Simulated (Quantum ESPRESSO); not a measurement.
Input and output of a self-consistent single point for Cr (P4/nmm, 2 atoms in the cell) (Quantum ESPRESSO).

Method: PBE, SSSP 1.1.2 efficiency (PBE) pseudopotentials (plane waves; Quantum ESPRESSO).

```
Cr
1.0
    2.87136     0.00000     0.00000
    0.00000     2.87136     0.00000
    0.00000     0.00000     2.87136
Cr
2
Direct
  0.00000   0.00000   0.01741
  0.50000   0.50000   0.50000
```
Moments meant for the start (each program seeds them in its own way; μB, in the order of the atoms Cr Cr): 1.5 -1.5.

Reference input (self-consistent single point, DFT, PBE, plane waves, SSSP 1.1.2 efficiency (PBE) pseudopotentials): ecutwfc = 50 Ry; ecutrho = 400 Ry; occupations = smearing; smearing = fermi-dirac; degauss = 0.0073499 Ry; nspin = 2; potentials = {Cr1: cr_pbe_v1.5.uspp.F.UPF, Cr2: cr_pbe_v1.5.uspp.F.UPF}; K_POINTS = automatic 5 5 5 0 0 0; conv_thr = 1e-09 Ry; mixing_beta = 0.3. This run's input differs from it in these lines:

```diff
@@ -19,2 +19,3 @@
   degauss = 0.0073499,
+  nbnd = 14,
   nspin = 2,
```

Output, abridged:

```
     Self-consistent Calculation

     iteration #  1     ecut=    50.00 Ry     beta= 0.30

 %%%%%%%%%%%%%%%%%%%%%%%%%%%%%%%%%%%%%%%%%%%%%%%%%%%%%%%%%%%%%%%%%%%%%%%%%%%%%%
     Error in routine efermig (1):
     internal error, cannot bracket Ef
 %%%%%%%%%%%%%%%%%%%%%%%%%%%%%%%%%%%%%%%%%%%%%%%%%%%%%%%%%%%%%%%%%%%%%%%%%%%%%%

     stopping ...
```

The program stopped with an error at about iteration 1. 

The starting cell has typed, rounded lattice constants, without a prior relaxation at this level. Its lattice was rescaled by up to half a per cent. One atom was moved a little off its site on purpose.
